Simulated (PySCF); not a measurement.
Gas-phase reaction: 2 H2SiNH ⇌ N2H2 + H2 + 2 SiH

Computed with PySCF and rigid-rotor harmonic-oscillator thermochemistry at 1 bar. † marks an energy on the PBE0/def2-TZVP geometry and frequencies. Open shells (unrestricted): SiH (multiplicity 2); the rest are closed-shell singlets. Spin-orbit splitting is ignored; it lowers the true energy and changes the entropy of SiH. H2SiNH: computed as isolated molecules; such fragments, hydroxides, amides, oligomers or adducts are transient or little studied in the gas.

```
level              ΔH°(298 K), kJ
-----------------  --------------
HF/def2-TZVP†                 457
M06-2X/def2-TZVP†             599
PBE0/def2-QZVP†               [?]
r2SCAN/def2-TZVP†             [?]
LDA/def2-TZVP†                700
```

Question: Some entries are withheld; supply them.

Answer: 
- PBE0/def2-QZVP†, ΔH°(298 K), kJ: 602
- r2SCAN/def2-TZVP†, ΔH°(298 K), kJ: 634
